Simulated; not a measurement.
# What GeH2 (model cell, started as CdI2 type) distorts into, part 3 of 3

Aim: this structure of GeH2 (model cell, started as CdI2 type) is to be tested for unstable modes, and one is followed downhill.

DFT PBEsol, scalar-relativistic, plane waves, PAW.

So far. Step 4 (The mode frozen in, largest atomic shift 0.32 Å): The run ends at a pressure of 4.10 GPa, with forces up to 0.33 eV/Å. Step 5 (Energy along the mode, all amplitudes (two of the runs …): The lowest of the steps tried is at 0.32 Å, 13.4 meV/atom below the parent; the bottom of the well need not coincide with a step.

The structure was built from a prototype and need not be the compound's stable phase.

### 7. The new phase in its own primitive cell

The relaxed structure is symmetrised, reduced to its primitive cell and relaxed tightly, as its phonons need.

input.yaml

```yaml
crystal:
  lattice:
    - [3.5522772038, 0.0, 0.0]
    - [0.0, 3.5522772038, 0.0]
    - [0.0, 0.0, 2.5962477643]
  atoms:
    - { symbol: Ge, position: [0.5, 0.5, 0.0] }
    - { symbol: H, position: [0.0, 0.5, 0.0] }
    - { symbol: H, position: [0.5, 0.0, 0.0] }
kpoints:
  mp_grid: { grid: [10, 10, 14] }
hamiltonian:
  xc: pbesol
scf:
  occupations: { method: methfessel_paxton, width: 0.15 }
output:
  forces: true
  stress: true
  eigenvalues: true
relax:
  adjacent_minimum: "off"
  f_tol: 0.001
  max_steps: 60
  cell: { stress_tol: 0.01 }
```

On the command line:

```
> dft run input.yaml --threads 4 --pin off --max-ram 7168MiB --backend cpu --events-out ev --progress --plain --runs-dir out
```

Numbers of over 12 decimals in the logs are rounded to 6 here.

What it wrote:

```text
[...]
Crystal: 3 atoms, lattice volume = 32.761 Å³
Basis set: ecut = 420 eV, 653 PW (Γ), exchange–correlation on 48×48×36 points (8 copies of the dense FFT grid, shifted against one another)
Bands: 12, of which v1, the nominal top of the filled ones, is band 8 counted from 1 (7 counted from 0)
Symmetry: 16 space group operations
[...]
k-points: 168 of 1400
[...]
k-point 167: bands = [... 4 lower, -18.8397, 0.9466, 0.9466, 1.0962, 3.2508, 10.4387, 10.4387, 11.9005]
--- Relaxed structure (3 steps of the walk, 3 accepted, 1 SCFs on fresh bases) ---
[...]
cell:  # Å, volume = 32.8289 Å³
    - [3.545730, 0, 0.0]
    - [0, 3.545730, 0.0]
    - [0.0, 0.0, 2.611229]
  atoms:
    - { symbol: Ge, position: [0.5, 0.5, 0.0] }
    - { symbol: H, position: [0, 0.5, 0.0] }
    - { symbol: H, position: [0.5, 0, 0.0] }
[key lines of the parts left out:]
SCF converged after 7 iterations
Free energy (F): -4283.867762 eV
Fermi energy:    5.627032 eV
P = ⅓ Tr σ = -0.0038 GPa (-0.038 kbar)
```

Wall time 3.5 s (4 threads of Arm Neoverse V2, shared host); peak memory 0.37 GiB; 13 s of CPU time.

Step by step:

| step | energy less that of the first step (eV) | largest force component (eV/Å) | pressure (GPa) | volume (Å³) |
| --- | --- | --- | --- | --- |
| 1 | 0.0000 | 0.0000 | 0.05 | 32.76 |
| 2 | -0.0007 | 0.0000 | -0.03 | 32.85 |
| 3 | -0.0008 | 0.0000 | 0.00 | 32.83 |
| 4* | -0.0008 | 0.0000 | 0.00 | 32.83 |

Relaxation steps marked * repeat the geometry before them on a plane-wave basis chosen anew for their cell, so energy and pressure can jump there.

Forces are held to the 16 operations that the run works with; a distortion that breaks them can't arise in this run.

| conventional cell, symmetrised | before | after | change |
| --- | --- | --- | --- |
| a (Å) | 3.552 | 3.546 | -0.2 % |
| b (Å) | 3.552 | 3.546 | -0.2 % |
| c (Å) | 2.596 | 2.611 | +0.6 % |
| volume (Å³/atom) | 10.92 | 10.94 | +0.2 % |

The relaxed structure:

```xyz
3
Lattice="3.5457 0.0000 0.0000 0.0000 3.5457 0.0000 0.0000 0.0000 2.6112" Properties=species:S:1:pos:R:3 pbc="T T T"
Ge    1.7729    1.7729    0.0000
H     0.0000    1.7729    0.0000
H     1.7729    0.0000    0.0000
```

Numbers from this step:

* pressure: -0.003773 GPa
* volume per atom: 10.94 Å³

The forces vanish by symmetry and the pressure is -0.004 GPa, within the tolerances set. The cell now holds 10.94 Å³/atom.

### 8. Modes of the new phase, k-mesh 10×10×14

A relaxed structure may still be a saddle point, so its zone-centre modes are computed. No field response is asked, since the mesh shows no gap.

input.yaml, the sections that differ from step 7:

```yaml
crystal:
  lattice:
    - [3.5457296095, 0.0, 0.0]
    - [0.0, 3.5457296095, 0.0]
    - [0.0, 0.0, 2.6112291793]
  atoms:
    - { symbol: Ge, position: [0.5, 0.5, 0.0] }
    - { symbol: H, position: [0.0, 0.5, 0.0] }
    - { symbol: H, position: [0.5, 0.0, 0.0] }
output:
  eigenvalues: true
phonons:
  method: dfpt
# kpoints, hamiltonian, scf: as in step 7
# relax: removed
```

What it wrote:

```text
zone centre: on kpoints.mp_grid the ground state, and the responses unless they are solved on pairs of k-points, stand on 288 of the mesh's 1400 k-points, reduced under 8 symmetry operations, with k and −k counted as one. Each operation leaves every solved displacement unchanged or reverses it
[...]
Crystal: 3 atoms, lattice volume = 32.829 Å³
Basis set: ecut = 420 eV, 653 PW (Γ), exchange–correlation on 48×48×36 points (8 copies of the dense FFT grid, shifted against one another)
Bands: 12, of which v1, the nominal top of the filled ones, is band 8 counted from 1 (7 counted from 0)
Symmetry: 16 space group operations
k-points: 288 of 1400 (irreducible under 8 space group operations)
[...]
SCF iter   1: F=—  HF=-4283.869733 eV  |F-HF|=—  |Δ(HF+E_count)|=         —  Δρ=6.31e-3  dr2=8.13e-3  ethr=1.77e-3  ⟨swp⟩=5.1  Hψ=19306  notcnv=0
[...]
SCF iter   7: F=-4283.867762 eV  HF=-4283.867762 eV  |F-HF|=6.37e-12  |Δ(HF+E_count)|=  9.85e-10  S|Δr|=    0.00e0  Δρ=1.08e-7  dr2=3.34e-12  ethr=1.00e-12  ⟨swp⟩=4.1  Hψ=15953  notcnv=0
SCF 1 converged in 7 iterations: F = -4283.867762 eV  dr2 = 3.34e-12
[...]
DFPT response loops at Γ: preconditioner auto → Kerker (q_TF=auto, 2.420 Å⁻¹) (partly filled bands, converged f_vac=0.089); β = 1.00, the filter's whole step (`scf.mixing.beta` (0.50) is not read by the response loops under this deck's `scf.mixing.preconditioner`; to damp them name `kerker` or `kerker_dos`, under which they read `scf.mixing.beta`, and type it under 1.00, their step now; both keys bind the ground state too); Broyden in place of MSR1
SCF converged after 7 iterations
[...]
Free energy (F): -4283.867762 eV
[...]
Internal energy: -4283.866297 eV  (E = F + TS)
E sigma→0 (E₀):  -4283.867396 eV
Entropy (-TS):   -0.001466 eV (-0.489 meV/atom)
Fermi energy:    5.627033 eV
[...]
--- Band table (eV; the first three rows and the last of 288) ---
  k-point 0: bands = [... 4 lower, -18.9075, -6.9768, 3.4434, 6.0599, 6.0599, 7.9409, 14.7836, 15.6229]
  k-point 1: bands = [... 4 lower, -18.9126, -6.8765, 3.5101, 6.1641, 6.1641, 7.9355, 13.0117, 16.9982]
  k-point 2: bands = [... 4 lower, -18.9269, -6.5777, 3.7038, 6.4717, 6.4717, 7.7330, 11.1272, 18.0122]
  k-point 287: bands = [... 4 lower, -18.8397, 0.9466, 0.9466, 1.0962, 3.2508, 10.4387, 10.4387, 11.9005]
--- Phonons (Γ-DFPT): 5 representative perturbations + reference, on 288 of 1400 k-points (Σ response iterations 18) ---
  k mesh reduced under 8 symmetry operations, with k and −k counted as one. Each operation leaves every solved displacement unchanged or reverses it
  ASR residual: 2.112e-5 → 0.000e0 eV/Å²; symmetrization residual: 5.673e-7 eV/Å²
  ASR residual per site (eV/Å²): 2.11e-5 1.14e-5 1.14e-5
  Γ frequencies (cm⁻¹): 0.00 0.00 0.00 450.98 450.98 457.82 502.33 1102.85 1102.85
  non-analytic LO–TO correction: not included (Born effective charges unavailable; polar crystals: no LO–TO splitting at Γ)
```

Wall time 10 s (4 threads); peak memory 0.59 GiB.

This step gave:

```yaml
sum_rule_residual_before_enforcement: 2.11e-5 eV/Å²
point_group: 4/mmm
highest_optical_mode_at_the_zone_centre_no_lo_to_term: 1103 cm⁻¹
lowest_optical_zone_centre_mode: 451.0 cm⁻¹
```

Patterns of degenerate modes are one choice out of their space. The modes at Γ (shares of kinetic energy by element, %):

| mode | frequency (cm⁻¹) | symmetry | Ge % | H % |
| --- | --- | --- | --- | --- |
| 1 | 0.0 | acoustic | 97 | 3 |
| 2 | 0.0 | acoustic | 97 | 3 |
| 3 | 0.0 | acoustic | 97 | 3 |
| 4 | 451.0 | Eu | 2 | 98 |
| 5 | 451.0 | Eu | 2 | 98 |
| 6 | 457.8 | A2u | 3 | 97 |
| 7 | 502.3 | B2u | 0 | 100 |
| 8 | 1102.8 | Eu | 0 | 100 |
| 9 | 1102.8 | Eu | 0 | 100 |

Displacements in mode 5 (451.0 cm⁻¹), the largest set to 1:
```
Ge1 -0.02  0.00  0.00
H2   0.41 -0.06  0.00
H3   1.00 -0.02  0.00
```

Displacements in mode 8 (1102.8 cm⁻¹), the largest set to 1:
```
Ge1 -0.01  0.00  0.00
H2   1.00  0.00  0.00
H3  -0.42  0.00  0.00
```

Before it was imposed, the acoustic sum rule was missed by 2.1e-5 eV/Å². Small misses are needed for a sound result but don't prove that mesh and cutoff are converged. The lowest optical mode is real, 451 cm⁻¹.

### 9. The phases reached

The phases reached along the modes that were followed are set side by side.

Energies are those of the first relaxation, on the mesh of the frozen mode; space group, volume and gap are those of the last relaxation. Phases, by row:

| mode frozen in | space group | energy from parent (meV/atom) | volume (Å³/atom) | gap on mesh (eV) | lowest zone-centre optical mode (cm⁻¹) | largest shift (Å) |
| --- | --- | --- | --- | --- | --- | --- |
| parent | P-3m1 | 0 | 8.879 | 0 | – | – |
| q = (0.333, 0.333, 0), 731i cm⁻¹ | P-3m1 | -165.5 | 10.34 | 0 | – | 1.099 |
| q = (0, 0, 0), 523i cm⁻¹ | Imm2 | -161.2 | 11.47 | 0 | 435.6 | 0.992 |
| q = (0, 0, 0), 523i cm⁻¹ | P4/mmm | -195.4 | 10.94 | 0 | 451 | 0.837 |
| q = (0, 0, 0), 523i cm⁻¹ | P4/mmm | -195.4 | 10.94 | 0 | 451 | 0.837 |

### 10. Summary of results

```
unstable mode of the parent                                                      : q = (0, 0, 0), 524i cm⁻¹
depth at the lowest point sampled                                                : 13.4 meV/atom
largest atomic shift at that point                                               : 0.32 Å
space group reached (within 0.01 Å)                                              : P4/mmm
energy gained over the parent (first relaxation, on the mesh of the frozen mode) : 195 meV/atom
volume per atom, phase reached                                                   : 10.9 Å³
lowest optical zone-centre mode, phase reached                                   : 451 cm⁻¹
highest optical mode at the zone centre (no LO-TO term), phase reached           : 1103 cm⁻¹
```

**Reading.** From this start the structure relaxes into P4/mmm, 195 meV/atom below the parent. At the parent's cell the well is 13.38 meV/atom deep on the steps tried, with its lowest point at a shift of 0.32 Å. Relaxing atoms and cell changes the gain by +182.05 meV/atom against the lowest step (energies at zero smearing). Most of the total comes from this relaxation. The frozen pattern makes up only 22 % of the final shifts of the atoms, so other modes or strain give most of the change. The new phase has no imaginary mode at the zone centre of its cell; other wavevectors were not checked. Of the 4 patterns followed to their end from this parent, this one reaches the lowest energy. Each path keeps the symmetry of its pattern, so a lower phase may lie along a pattern not tried. With no gap, or one that is small against the smearing, the frequencies hang on the k mesh and the smearing, most of all near Kohn anomalies. The volume moved by more than a tenth on the k mesh of the start, so the energy gain is rough. The starting cell was built on a prototype and not taken from a measurement, so the phase need not exist.

[Logs are printed without paths, hosts, clocks, repeated set-up lines and the standing remarks that a program may print on its own settings, such as how far it seeks lower states.]

[Hosts, paths, dates, database ids (printed as entryN), source tags and the programs' standing remarks are cut or masked in the printed files.]
